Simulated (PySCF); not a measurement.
Gas-phase reaction: Cl₂ + 2 C₄H₆ (butadiene) → C₆H₆ + 2 CH₃Cl

Method: PySCF energies (xtb for GFN2) plus ideal-gas RRHO corrections (1 bar). The comparison is the NASA 1993 polynomial table, which mixes measured and estimated data. † marks an energy on the PBE0/def2-TZVP geometry and frequencies; other levels use their own. 6-31G* has spherical d functions here. All species are closed-shell singlets.

Levels: a) HF/6-31G*; b) ωB97X-V/def2-TZVP†; c) M06-2X/def2-TZVP†; d) GFN2-xTB.

Problem. Order the levels by the distance of their ΔH°(298 K) from the table for this reaction, closest first.

Solution. d (+3 kJ), c (-17 kJ), b (-31 kJ), a (-52 kJ)

The table gives -301 kJ. The order holds for this reaction alone, and for the 1993 entries, some of which have been revised since.
